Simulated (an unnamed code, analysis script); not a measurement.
# Free-standing square Re monolayer, spacing 2.904 Å: anisotropy, cost against accuracy

Wanted: the easy axis, the anisotropy energy and the orbital moments of a free-standing square Re monolayer, spacing 2.904 Å, with the cost of each level.

Calculated with the unnamed code; PBE, PAW set soft_1.

### Step 1. The starting structure

The cell holds 1 atom: 1 Re. Cell: a = 2.904 Å, b = 2.904 Å, c = 14.000 Å, α = 90.0°, β = 90.0°, γ = 90.0°. An idealised lattice of chosen spacing, in vacuum. Vacuum lies along c.

### Step 2. Two spin channels first

The work starts on two spin channels, which tell the size of the moments.

input.yaml

```yaml
crystal:
  lattice:
    - [2.904, 0.0, 0.0]
    - [0.0, 2.904, 0.0]
    - [0.0, 0.0, 14.0]
  atoms:
    - { symbol: Re, position: [0.0, 0.0, 0.5], spin: 1.0 }
magnetization:
  spin_polarized: true
kpoints:
  mp_grid: { grid: [7, 7, 1] }
hamiltonian:
  xc: pbe
  pseudopotentials: { kind: paw, paw: { folder: soft_1 } }
scf:
  occupations: { method: fermi_dirac, width: 0.1 }
  max_iter: 120
  convergence: { dr2_threshold: 1.0e-08 }
  lower_state_search: "off"
output:
  write_density: true
  write_potential: true
  elf: true
  volumetric_format: npy
```

Run with:

```bash
$ dft run input.yaml --threads 4 --pin off --max-ram 8192MiB --backend cpu --events-out ev --progress --plain --runs-dir out
```

Numbers of over 12 decimals in the logs are rounded to 6 here.

The log of the run:

```text
Engine: dft, aarch64-unknown-linux-gnu
Pseudopotentials: kind: paw
Pseudopotential: Re, paw, valence charge 15, recommended cutoff 420 eV (normal), soft_1/Re.paw
Functional definition: PBE
  parameter kappa = 0.804
  parameter beta = 0.066725
  exchange = pbe_x(kappa = kappa, mu = beta*pi^2/3)
  correlation = pbe_c(beta = beta)
Crystal: 1 atoms, lattice volume = 118.065 Å³
Basis set: ecut = 420 eV, 2291 PW (Γ)
Bands: 12, of which v1, the nominal top of the filled ones, is band 8 counted from 1 (7 counted from 0)
Symmetry: 16 space group operations
Space group: P4/mmm (ITA 123), of the structure as read, at distance tolerance 4.9e-5 Å
Magnetic group: BNS 123.339 (UNI 999), of the structure as read, at distance tolerance 4.9e-5 Å
k-points: 10 of 49
Non-local potential: Re, projectors of the file, l = 0: 3, l = 1: 2, l = 2: 2, l = 3: 1
PAW form: soft (Blöchl's): semilocal exchange-correlation on the pseudo side does not see the compensation charge
PAW one-centre angular grid: Re, 590 points (default); XC on 64 Gauss nodes
Initial density: superposition of atomic densities (neutral atoms: chi_scale 0, normalization atom)
Starting moments: Σ|m| = 1 μB on 1 of 1 site
Initial wavefunctions: pseudopotential atomic-orbital guess
Functional: x = pbe(κ = 0.804, μ = 0.219515), c = pbe(β = 0.066725)
iter 1 solved again at ethr=2.69e-3 eV; its pass at ethr=3.10e-3 eV (dr2=4.03e-1 eV) is discarded
SCF iter   1: F=—  HF=-10864.540424 eV  |F-HF|=—  |Δ(HF+E_count)|=         —  Δρ=1.66e-2 (↑1.66e-2 ↓1.37e-2)  dr2=4.07e-1  dr2_m=1.57e-1  M=0.804 μB ∫|m|=0.804 μB  β_m=0.30  ethr=2.69e-3  ⟨swp⟩=1.0  Hψ=1779  notcnv=0
preconditioner: auto → LDOS  [metal: Δε(μ)=0.041 eV  Ē_g=4.920 eV  σ=0.100 eV  W_gap=0.10  n_scr=8 (ndim 8)  ℏωp=9.0 eV  f_vac=0.661  D(μ)=3.59/eV (n_scr^D=30)]
spin=Collinear: LDOS preconditioning applied to the charge; magnetization (m = ρ↑ − ρ↓) channel mixes plain (no charge-response kernel on spin).
SCF iter   2: F=—  HF=-10864.514319 eV  |F-HF|=—  |Δ(HF+E_count)|=   2.61e-2  Δρ=1.24e-2 (↑1.24e-2 ↓9.55e-3)  dr2=1.88e-1  dr2_m=8.36e-2  M=0.849 μB ∫|m|=0.850 μB  β_m=0.30  ethr=2.69e-3  ⟨swp⟩=1.4  Hψ=249  notcnv=0
SCF iter   3: F=—  HF=-10864.498203 eV  |F-HF|=—  |Δ(HF+E_count)|=   1.61e-2  Δρ=7.96e-3 (↑7.96e-3 ↓6.59e-3)  dr2=2.26e-2  dr2_m=4.82e-2  M=0.908 μB ∫|m|=0.908 μB  β_m=0.30  ethr=1.26e-3  ⟨swp⟩=2.6  Hψ=421  notcnv=0
SCF iter   4: F=—  HF=-10864.529427 eV  |F-HF|=—  |Δ(HF+E_count)|=   3.12e-2  Δρ=5.67e-3 (↑5.49e-3 ↓5.67e-3)  dr2=3.60e-3  dr2_m=3.13e-2  M=0.972 μB ∫|m|=0.973 μB  β_m=1.00  ethr=1.51e-4  ⟨swp⟩=2.5  Hψ=402  notcnv=0
SCF iter   5: F=—  HF=-10864.592569 eV  |F-HF|=—  |Δ(HF+E_count)|=   6.31e-2  Δρ=3.87e-3 (↑3.83e-3 ↓3.87e-3)  dr2=1.09e-3  dr2_m=1.55e-2  M=1.161 μB ∫|m|=1.163 μB  β_m=1.00  ethr=2.40e-5  ⟨swp⟩=2.3  Hψ=492  notcnv=0
SCF iter   6: F=—  HF=-10864.623307 eV  |F-HF|=—  |Δ(HF+E_count)|=   3.07e-2  Δρ=2.47e-3 (↑2.33e-3 ↓2.47e-3)  dr2=1.91e-3  dr2_m=6.02e-3  M=1.295 μB ∫|m|=1.298 μB  β_m=1.00  ethr=7.24e-6  ⟨swp⟩=2.8  Hψ=592  notcnv=0
SCF iter   7: F=—  HF=-10864.633381 eV  |F-HF|=—  |Δ(HF+E_count)|=   1.01e-2  Δρ=1.32e-3 (↑1.14e-3 ↓1.32e-3)  dr2=3.47e-3  dr2_m=1.24e-3  M=1.362 μB ∫|m|=1.365 μB  β_m=1.00  ethr=7.24e-6  ⟨swp⟩=2.0  Hψ=420  notcnv=0
SCF iter   8: F=—  HF=-10864.636473 eV  |F-HF|=—  |Δ(HF+E_count)|=   3.09e-3  Δρ=1.01e-3 (↑1.01e-3 ↓9.84e-4)  dr2=5.81e-3  dr2_m=3.09e-4  M=1.397 μB ∫|m|=1.400 μB  β_m=0.30  ethr=7.24e-6  ⟨swp⟩=2.1  Hψ=319  notcnv=0
Mixer restart at iter 8: flushing history
spin-set hold released at iteration 8 (site moments contracting): the magnetisation degrees of freedom join the quasi-Newton model from the next iteration; the mixer history was flushed
SCF iter   9: F=—  HF=-10864.636536 eV  |F-HF|=—  |Δ(HF+E_count)|=   6.34e-5  Δρ=6.99e-4 (↑6.99e-4 ↓5.96e-4)  dr2=2.84e-3  dr2_m=1.60e-4  M=1.398 μB ∫|m|=1.401 μB  β_m=0.59  ethr=7.24e-6  ⟨swp⟩=1.7  Hψ=311  notcnv=0
SCF iter  10: F=—  HF=-10864.636795 eV  |F-HF|=—  |Δ(HF+E_count)|=   2.58e-4  Δρ=2.07e-4 (↑2.07e-4 ↓1.45e-4)  dr2=2.09e-4  dr2_m=1.80e-5  M=1.405 μB ∫|m|=1.408 μB  β_m=0.74  ethr=7.24e-6  ⟨swp⟩=2.0  Hψ=312  notcnv=0
SCF iter  11: F=—  HF=-10864.636793 eV  |F-HF|=—  |Δ(HF+E_count)|=   1.60e-6  Δρ=6.03e-5 (↑3.93e-5 ↓6.03e-5)  dr2=3.09e-6  dr2_m=1.97e-6  M=1.410 μB ∫|m|=1.413 μB  β_m=0.87  ethr=1.39e-6  ⟨swp⟩=2.1  Hψ=302  notcnv=0
SCF iter  12: F=—  HF=-10864.636805 eV  |F-HF|=—  |Δ(HF+E_count)|=   1.15e-5  Δρ=1.58e-5 (↑1.11e-5 ↓1.58e-5)  dr2=6.45e-8  dr2_m=1.73e-7  M=1.411 μB ∫|m|=1.415 μB  β_m=0.94  ethr=2.06e-8  ⟨swp⟩=2.5  Hψ=400  notcnv=0
SCF iter  13: F=—  HF=-10864.636805 eV  |F-HF|=—  |Δ(HF+E_count)|=   3.89e-7  Δρ=6.32e-6 (↑6.32e-6 ↓6.19e-6)  dr2=1.64e-8  dr2_m=3.57e-8  M=1.412 μB ∫|m|=1.415 μB  β_m=0.97  ethr=4.30e-10  ⟨swp⟩=2.4  Hψ=427  notcnv=0
iter 14 did not close the SCF: its close was put off for a magnetic moment that had not settled (scf_convergence_deferred on its scf_iter line)
SCF iter  14: F=-10864.636805 eV  HF=-10864.636805 eV  |F-HF|=3.36e-9  |Δ(HF+E_count)|=   7.02e-8  Δρ=2.08e-6 (↑1.38e-6 ↓2.08e-6)  dr2=2.30e-9  dr2_m=2.75e-9  M=1.412 μB ∫|m|=1.416 μB  β_m=0.98  ethr=6.67e-11  ⟨swp⟩=5.0  Hψ=813  notcnv=0
SCF iter  15: F=-10864.636805 eV  HF=-10864.636805 eV  |F-HF|=7.28e-11  |Δ(HF+E_count)|=   5.27e-9  Δρ=6.48e-7 (↑6.48e-7 ↓4.54e-7)  dr2=6.51e-10  dr2_m=2.00e-10  M=1.412 μB ∫|m|=1.416 μB  ethr=1.53e-11  ⟨swp⟩=1.6  Hψ=844  notcnv=0
SCF 1 converged in 15 iterations: F = -10864.636805 eV  dr2 = 6.51e-10
  greatest PAW one-centre occupation: 1.000 electrons in one spin orbital (limit 2), on the Re atom at site 0 (counted from 0), in its partial waves of l = 0
WARN: The output density's exchange-correlation potential varies sharply where the density is thin. Do not read a vacuum level from v_tot or v_xc, or from such a field of the output density. On a cell that repeats whose density bears no net charge and no dipole along the vacuum's axis use v_es (v_loc + v_h of the components); under efield.dipole_correction with no amplitude use v_es + v_field, which holds any externa [...]
SCF converged after 15 iterations
Magnetization: 1.4120 μB (8.2060 up, 6.7940 down)
Absolute magnetization: 1.4157 μB (∫|ρ↑−ρ↓|, with the PAW one-centre terms)
Spin contamination: 0.0038 ħ² per cell (⟨S²⟩ above its minimum at these occupations)
Per-site moments (μB) at R_I (Å): [(1.049119, 1.1979)]
Free energy (F): -10864.636805 eV
Harris-Foulkes:  -10864.636805 eV  (|F-HF|=7.28e-11)
Internal energy: -10864.564000 eV  (E = F + TS)
E sigma→0 (E₀):  -10864.600403 eV
Entropy (-TS):   -0.072805 eV (-72.805 meV/atom)
Fermi energy:    -1.312152 eV
--- Per-component energies (eV) ---
  E_band       = -442.036365
  E_kinetic    = 509.512667
  E_local      = -5485.594633  (includes V_loc(G=0)·N_el)
  E_nonlocal   = 84.033215
  E_hartree    = 2440.549978
  E_xc         = -348.743232
  E_vxc        = -279.691405  (∫ρ·V_xc dr)
  E_paw        = -8704.835611  (= ΣΔE_a)
  E_vpaw       = -151.394705  (= ΣTr[D̂ρ^β])
  E_aug_tail   = 0.000060  (compensation charges beyond the density's cutoff)
  E_ewald      = 640.513555
  E_smearing   = -0.072805  (= −TS)
  E_closure    = 0.000000  (closes the sum)
  Σ components = -10864.636805   (vs F -10864.636805, Δ=0.00e0)
--- Band table (eV; the first three rows and the last of 20) ---
  k-point 0 ↑: bands = [... 4 lower, -6.8251, -4.4945, -3.2145, -0.5272, -0.5272, -0.3748, 0.6459, 3.3228]
  k-point 1 ↑: bands = [... 4 lower, -6.3224, -4.1347, -3.0578, -1.6986, -0.4743, 0.2212, 0.7466, 3.6657]
  k-point 2 ↑: bands = [... 4 lower, -5.3218, -2.9987, -2.8002, -2.5033, -0.5991, -0.3527, 2.0370, 4.6909]
  k-point 9 ↓: bands = [... 4 lower, -4.1088, -2.1040, -2.0056, 0.2905, 1.5635, 2.9147, 5.5809, 8.0842]
```

It took 0.89 s on 4 threads of Arm Neoverse V2, shared host; peak memory 0.32 GiB; 2.9 s of CPU time.

Spin moment in the atom's sphere by atom:

```tsv
atom	spin moment in the atom's sphere (μB)
Re1	1.05
```

The run ends ferromagnetic, with a net moment of 1.41 μB a cell. With one Re atom carrying the moment, parallel order of its images is forced by the cell, not found.

Spin density in the ca plane at fractional y = 0.000, with atoms of Re within 0.2 Å of it.

Ten even steps from '0' (0.00 e/Å³) to '9' (0.61 e/Å³), each cell a mean:
```
0000000000000000257334731000000000000000
0000000000000000111231210000000000000000
0000000000000000000010000000000000000000
0000000000000000000000000000000000000000
0000000000000000000000000000000000000000
0000000000000000011121100000000000000000
0000000000000000134233420000000000000000
0000000000000000269436941000000000000000
```
Columns run along c (14.0 Å), rows up along a (2.9 Å). Atoms in or near the plane, at fractional coordinates: Re at (0.50, 0.00).

Valence density in the ca plane at fractional y = 0.000, with atoms of Re within 0.2 Å of it. It is the smooth field of the valence electrons, not physical close to the nuclei.

Values in e/Å³, 5 rows by 16 columns, each cell a mean:
```
0.0 0.0 0.0 0.0 0.0 0.0 0.2 3.2 4.3 0.4 0.0 0.0 0.0 0.0 0.0 0.0
0.0 0.0 0.0 0.0 0.0 0.0 0.1 0.6 0.8 0.1 0.0 0.0 0.0 0.0 0.0 0.0
0.0 0.0 0.0 0.0 0.0 0.0 0.1 0.3 0.3 0.1 0.0 0.0 0.0 0.0 0.0 0.0
0.0 0.0 0.0 0.0 0.0 0.0 0.1 1.2 1.7 0.2 0.0 0.0 0.0 0.0 0.0 0.0
0.0 0.0 0.0 0.0 0.0 0.0 0.2 4.0 5.2 0.5 0.0 0.0 0.0 0.0 0.0 0.0
```
Columns run along c (14.0 Å), rows up along a (2.9 Å). Atoms in or near the plane, at fractional coordinates: Re at (0.50, 0.00).

ELF in the ca plane at fractional y = 0.000, with atoms of Re within 0.2 Å of it. It is the smooth field of the valence electrons, not physical close to the nuclei.

Ten even steps from '0' (0.00) to '9' (0.71), each cell a mean:
```
0000000000000124569989754320000000000000
0000000000000123446898544310000000000000
0000000000000013444555444210000000000000
0000000000000013566556664210000000000000
0000000000000013455555554210000000000000
0000000000000023445776444210000000000000
0000000000000124458999644310000000000000
0000000000000124569869855320000000000000
```
Columns run along c (14.0 Å), rows up along a (2.9 Å). Atoms in or near the plane, at fractional coordinates: Re at (0.50, 0.00).

### Step 3. Mesh refined

Levels at the Fermi energy are partly filled, so moments and energy differences can hang on the k-mesh, and the state is solved again on a denser one.

input.yaml, the sections that differ from step 2:

```yaml
crystal:
  lattice:
    - [2.904, 0.0, 0.0]
    - [0.0, 2.904, 0.0]
    - [0.0, 0.0, 14.0]
  atoms:
    - { symbol: Re, position: [0.0, 0.0, 0.5], spin: 1.05 }
kpoints:
  mp_grid: { grid: [19, 19, 1] }
basis:
  ecutwfc: 420.0
checkpoint:
  read: start
  write: ck
  compress: false
  write_wavefunctions: false
  write_every: 100000
# magnetization, hamiltonian, scf: as in step 2
# output: removed
```

The log of the run:

```text
[...]
SCF converged after 6 iterations
Magnetization: 1.3090 μB (8.1545 up, 6.8455 down)
Absolute magnetization: 1.3122 μB (∫|ρ↑−ρ↓|, with the PAW one-centre terms)
[...]
Per-site moments (μB) at R_I (Å): [(0.986705, 1.1979)]
Free energy (F): -10864.685359 eV
[...]
Internal energy: -10864.630171 eV  (E = F + TS)
E sigma→0 (E₀):  -10864.657765 eV
Entropy (-TS):   -0.055188 eV (-55.188 meV/atom)
Fermi energy:    -1.356501 eV
[...]
```

The job ended after 1.4 s (4 threads; peak memory 0.42 GiB; 4.8 s of CPU time).

Spin moment in the atom's sphere by atom:

```tsv
atom	spin moment in the atom's sphere (μB)
Re1	0.987
```

The run ends ferromagnetic, with a net moment of 1.31 μB a cell, against 1.41 μB on the first mesh.

The folder named start holds the saved collinear state.

### Step 4. Moments along the normal, mesh 13×13×1

Spin–orbit coupling ties the moments to the lattice. One self-consistent run is made for each direction, alike in all else, and the energies are subtracted.

input.yaml, the sections that differ from step 3:

```yaml
crystal:
  lattice:
    - [2.904, 0.0, 0.0]
    - [0.0, 2.904, 0.0]
    - [0.0, 0.0, 14.0]
  atoms:
    - { symbol: Re, position: [0.0, 0.0, 0.5], spin: 0.99, spin_axis: [0.0, 0.0, 1.0] }
kpoints:
  mp_grid: { grid: [13, 13, 1] }
hamiltonian:
  xc: pbe
  pseudopotentials: { kind: paw_fr, paw: { folder: soft_1 } }
magnetization:
  noncollinear: true
  spin_orbit: true
output:
  hubbard: { sites: [{ species: Re, l: d }] }
# scf, basis: as in step 3
# checkpoint: removed
```

Run with:

```bash
$ dft run input.yaml --threads 1 --pin off --max-ram 2048MiB --backend cpu --events-out ev --progress --plain --runs-dir out
```

The log of the run:

```text
[...]
Crystal: 1 atoms, lattice volume = 118.065 Å³
Basis set: ecut = 420 eV, 2291 PW (Γ)
Bands: 24, of which v1, the nominal top of the filled ones, is band 15 counted from 1 (14 counted from 0)
Symmetry: 8 space group operations + 8 with time reversal
[...]
k-points: 28 of 169 (time reversal used)
Projection manifold: j_resolved (fully-relativistic pseudo-atomic orbitals)
[...]
Starting moments: Σ|m| = 0.99 μB on 1 of 1 site
[...]
SCF iter  19: F=-10891.670942 eV  HF=-10891.670942 eV  |F-HF|=7.82e-11  |Δ(HF+E_count)|=   2.45e-9  Δρ=4.32e-7  dr2=1.69e-11  dr2_m=9.31e-11  ethr=4.25e-12  |M|=1.18e0 ∫|m|=1.21e0 μB  |m|>n=6.3e-3 m-floor=6.3e-3 τ_xc=3.0e-2 mc-row=6.3e-3 uncertified=12  ⟨swp⟩=2.0  Hψ=2271  notcnv=0
SCF 1 converged in 19 iterations: F = -10891.670942 eV  dr2 = 1.69e-11
[...]
SCF converged after 19 iterations
Magnetization: |M| = 1.1846 μB,  M = (+0.0000, +0.0000, +1.1846) μB
Absolute magnetization: 1.2089 μB (∫|m|, with the PAW one-centre terms)
  site 0: m = (+0.0000, +0.0000, +0.8973) μB, |m| = 0.8973 μB  (R = 1.20 Å)
Free energy (F): -10891.670942 eV
[...]
Internal energy: -10891.612119 eV  (E = F + TS)
E sigma→0 (E₀):  -10891.641531 eV
Entropy (-TS):   -0.058822 eV (-58.822 meV/atom)
Fermi energy:    -1.351290 eV
[...]
--- Band table (eV; the first three rows and the last of 28) ---
  k-point 0: bands = [... 11 lower, -4.1499, -3.1383, -1.7709, -0.4777, -0.3709, -0.2951, 0.0451, 0.1586, ... 5 higher]
  k-point 1: bands = [... 11 lower, -4.0510, -3.0939, -1.7695, -0.9735, -0.5132, -0.3734, 0.1559, 0.2448, ... 5 higher]
  k-point 2: bands = [... 11 lower, -3.7388, -2.9646, -1.9666, -1.2803, -1.1722, -0.3265, 0.0642, 0.5181, ... 5 higher]
  k-point 27: bands = [... 11 lower, -2.5459, -2.3888, -1.9382, -1.4532, 0.3481, 1.7483, 2.0951, 3.1895, ... 5 higher]
--- Occupation matrices: 1 shell (Löwdin-built; ε = 2.00e-2, provisional) ---
  Re0 d_5D: site group D4h (4/mmm)
  Re0 d_5D spinor Tr n = 5.7367  λ = 0.132 0.422 0.434 0.483 0.546 0.560 0.725 0.744 0.765 0.926  [z2 0.91 E1/2g(1.00) | 2× xy 0.56 E3/2g(1.00) | xy 0.62 E3/2g(1.00) | 2× xz 0.41 E1/2g(0.50) | 2× x2-y2 0.68 E3/2g(1.00) | xz 0.45 E1/2g(1.00) | z2 0.94 E1/2g(1.00)]
  Tr n, λ and their labels are of the run-group-symmetrised matrices; stabiliser: 16 of 32 elements of G0×{1,Θ} (closed), max defect 3.2e-15 at τ = 4.2e-3
```

Wall time 31 s (1 thread); peak memory 0.51 GiB.

It ends ferromagnetic, with 0.897 μB on the largest site. The orbital moment of Re no. 1 has a size of 0.0060 μB.

Orbital moment of the d or f shell by atom:

```tsv
atom	x (μB)	y (μB)	z (μB)	size
Re1	0.0000	0.0000	-0.0060	0.0060
```

### Step 5. Moments in plane, along a, mesh 13×13×1

input.yaml: that of step 4 with these lines changed.

```diff
@@ -6,3 +6,3 @@
   atoms:
-    - { symbol: Re, position: [0.0, 0.0, 0.5], spin: 0.99, spin_axis: [0.0, 0.0, 1.0] }
+    - { symbol: Re, position: [0.0, 0.0, 0.5], spin: 0.99, spin_axis: [1.0, 0.0, 0.0] }
 kpoints:
```

The log of the run:

```text
[...]
Crystal: 1 atoms, lattice volume = 118.065 Å³
Basis set: ecut = 420 eV, 2291 PW (Γ)
Bands: 24, of which v1, the nominal top of the filled ones, is band 15 counted from 1 (14 counted from 0)
Symmetry: 4 space group operations + 4 with time reversal
[...]
k-points: 49 of 169
Projection manifold: j_resolved (fully-relativistic pseudo-atomic orbitals)
[...]
k-point 1: bands = [... 11 lower, -4.0697, -3.1118, -1.7057, -1.0779, -0.5213, -0.3512, 0.1301, 0.2891, ... 5 higher]
  k-point 2: bands = [... 11 lower, -3.7585, -2.9948, -1.7177, -1.6613, -1.0538, -0.3511, 0.2000, 0.3359, ... 5 higher]
  k-point 48: bands = [... 11 lower, -2.8137, -2.1185, -2.0785, -1.4655, 0.3238, 1.7472, 2.0703, 3.2461, ... 5 higher]
--- Occupation matrices: 1 shell (Löwdin-built; ε = 2.00e-2, provisional) ---
  Re0 d_5D: site group D4h (4/mmm)
[...]
[key lines of the parts left out:]
SCF converged after 19 iterations
Magnetization: |M| = 1.1653 μB,  M = (+1.1653, +0.0000, +0.0000) μB
Free energy (F): -10891.666369 eV
Fermi energy:    -1.358309 eV
```

Run time: 50 s. Hardware: 1 thread; peak memory 0.58 GiB.

It ends ferromagnetic, with 0.874 μB on the largest site, 4.57 meV from the first direction. The orbital moment of Re no. 1 has a size of 0.20 μB.

### Step 6. Moments in plane, across a, mesh 13×13×1

input.yaml: that of step 5 with these lines changed.

```diff
@@ -6,3 +6,3 @@
   atoms:
-    - { symbol: Re, position: [0.0, 0.0, 0.5], spin: 0.99, spin_axis: [1.0, 0.0, 0.0] }
+    - { symbol: Re, position: [0.0, 0.0, 0.5], spin: 0.99, spin_axis: [0.0, 1.0, 0.0] }
 kpoints:
```

The log of the run:

```text
[...]
Crystal: 1 atoms, lattice volume = 118.065 Å³
Basis set: ecut = 420 eV, 2291 PW (Γ)
Bands: 24, of which v1, the nominal top of the filled ones, is band 15 counted from 1 (14 counted from 0)
Symmetry: 4 space group operations + 4 with time reversal
[...]
k-points: 49 of 169
Projection manifold: j_resolved (fully-relativistic pseudo-atomic orbitals)
[...]
k-point 1: bands = [... 11 lower, -4.0693, -3.1093, -1.7437, -0.9779, -0.5769, -0.3583, 0.1214, 0.2305, ... 5 higher]
  k-point 2: bands = [... 11 lower, -3.7570, -2.9797, -1.9655, -1.2524, -1.1826, -0.3812, 0.0551, 0.4870, ... 5 higher]
  k-point 48: bands = [... 11 lower, -2.8137, -2.1185, -2.0785, -1.4655, 0.3238, 1.7472, 2.0703, 3.2461, ... 5 higher]
--- Occupation matrices: 1 shell (Löwdin-built; ε = 2.00e-2, provisional) ---
  Re0 d_5D: site group D4h (4/mmm)
[...]
[key lines of the parts left out:]
SCF converged after 19 iterations
Magnetization: |M| = 1.1653 μB,  M = (+0.0000, +1.1653, +0.0000) μB
Free energy (F): -10891.666369 eV
Fermi energy:    -1.358309 eV
```

Wall time 50 s (1 thread); peak memory 0.58 GiB.

It ends ferromagnetic, with 0.874 μB on the largest site, 4.57 meV from the first direction. The orbital moment of Re no. 1 has a size of 0.20 μB.

### Step 7. Moments along the normal, mesh 19×19×1

The anisotropy is a small difference of large sums over k, so the mesh is changed to 19×19×1.

input.yaml, the sections that differ from step 6:

```yaml
crystal:
  lattice:
    - [2.904, 0.0, 0.0]
    - [0.0, 2.904, 0.0]
    - [0.0, 0.0, 14.0]
  atoms:
    - { symbol: Re, position: [0.0, 0.0, 0.5], spin: 0.99, spin_axis: [0.0, 0.0, 1.0] }
kpoints:
  mp_grid: { grid: [19, 19, 1] }
# hamiltonian, scf, basis, magnetization, output: as in step 6
```

The log of the run:

```text
[...]
Crystal: 1 atoms, lattice volume = 118.065 Å³
Basis set: ecut = 420 eV, 2291 PW (Γ)
Bands: 24, of which v1, the nominal top of the filled ones, is band 15 counted from 1 (14 counted from 0)
Symmetry: 8 space group operations + 8 with time reversal
[...]
k-points: 55 of 361 (time reversal used)
Projection manifold: j_resolved (fully-relativistic pseudo-atomic orbitals)
[...]
k-point 1: bands = [... 11 lower, -4.0910, -3.1197, -1.7633, -0.7959, -0.3763, -0.3036, 0.0589, 0.1647, ... 5 higher]
  k-point 2: bands = [... 11 lower, -3.9497, -3.0579, -1.7892, -1.1416, -0.7536, -0.3532, 0.1464, 0.4697, ... 5 higher]
  k-point 54: bands = [... 11 lower, -2.5452, -2.3923, -1.9402, -1.4454, 0.3601, 2.0029, 2.3487, 3.2973, ... 5 higher]
--- Occupation matrices: 1 shell (Löwdin-built; ε = 2.00e-2, provisional) ---
  Re0 d_5D: site group D4h (4/mmm)
[...]
[key lines of the parts left out:]
SCF converged after 19 iterations
Magnetization: |M| = 1.1783 μB,  M = (+0.0000, +0.0000, +1.1783) μB
Free energy (F): -10891.673571 eV
Fermi energy:    -1.362921 eV
```

Elapsed: 58 s, on 1 thread; peak memory 0.61 GiB.

It ends ferromagnetic, with 0.893 μB on the largest site. The orbital moment of Re no. 1 has a size of 0.0079 μB.

(Part 1 of 2 ends here.)

[Logs and program files are shortened in this print: banners, set-up blocks, solver, clock and traceback lines can be left out without a mark of their own.]

[Logs are printed without paths, hosts, clocks, repeated set-up lines and the standing remarks that a program may print on its own settings, such as how far it seeks lower states.]

[Hosts, paths, dates, database ids (printed as entryN), source tags and the programs' standing remarks are cut or masked in the printed files.]
